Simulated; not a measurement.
By hand: energy of one form of BaPbO3 over another

Subject: the energy of one form of BaPbO3 over another. The value is E(A) − E(B), in meV per atom.

A: BaPbO3 (cubic perovskite, Pm-3m), 5 atoms in the cell; this is a cell whose start was taken from, or built on, an entry of a structure database, and that this text hasn't matched to a measured one; metallic (partly filled levels) with PBE.
```
CELL_PARAMETERS angstrom
      4.35035     0.00000     0.00000
      0.00000     4.35035     0.00000
      0.00000     0.00000     4.35035
ATOMIC_POSITIONS crystal
  Ba 0.50000 0.50000 0.50000
  Pb 0.00000 0.00000 0.00000
  O  0.00000 0.50000 0.00000
  O  0.50000 0.00000 0.00000
  O  0.00000 0.00000 0.50000
```

B: BaPbO3 (I4/mcm), 10 atoms in the cell; this is a cell whose start was taken from, or built on, an entry of a structure database, and that this text hasn't matched to a measured one.
```xyz
10
Lattice="6.0817 0.0000 0.0000 0.0000 6.0817 0.0000 -3.0408 -3.0408 4.4231" Properties=species:S:1:pos:R:3 pbc="T T T"
Ba     0.0000     3.0408     2.2115
Ba     3.0408     0.0000     2.2115
Pb     0.0000     0.0000     0.0000
Pb     3.0408     3.0408     0.0000
O      4.2220     4.9005     0.0000
O      1.8597     1.1812     0.0000
O     -1.8597     1.1812     4.4231
O      4.9005     1.8597     0.0000
O      3.0408     3.0408     2.2115
O      0.0000     0.0000     2.2115
```

Method: PAW, neutral cells at 0 K with nuclei at rest, on structures from PBE. The program runs with its default PAW set. Other levels take these structures. The lattices are those relaxed with PBE, so at other levels the solids can be strained, which adds to the spread. A dispersion term (D3(BJ), or D4 for r2SCAN) was computed beside these levels and is taken off wherever the name lacks it. The PAW files were made for PBE and serve at the other functionals too. Space groups of crystals are read within 0.01 Å. The runs are scalar-relativistic, without spin-orbit coupling.

Total energies of the cells in eV, at zero smearing width. They compare only within one column; the weights balance every element.

| cell | atoms | weight | r2SCAN | PBEsol |
|---|---|---|---|---|
| A: BaPbO3 (cubic perovskite) | 5 | +2 | -19592.69729 | -19301.07052 |
| B: BaPbO3 (I4/mcm) | 10 | −1 | -39185.56662 | -38602.44194 |

r2SCAN: 2 × (-19592.69729) − (-39185.56662) = 0.172 eV; dividing by 10 atoms gives 17 meV/atom.

PBEsol: 2 × (-19301.07052) − (-38602.44194) = 0.301 eV; dividing by 10 atoms gives 30 meV/atom.

What follows from the r2SCAN value: Against the thermal energy at 300 K, k_BT = 25.9 meV, the difference of 17.2 meV per atom is 0.66 k_BT. To turn the order at 1000 K, where k_BT = 86.2 meV, the higher one would need 0.20 k_B per atom more entropy.
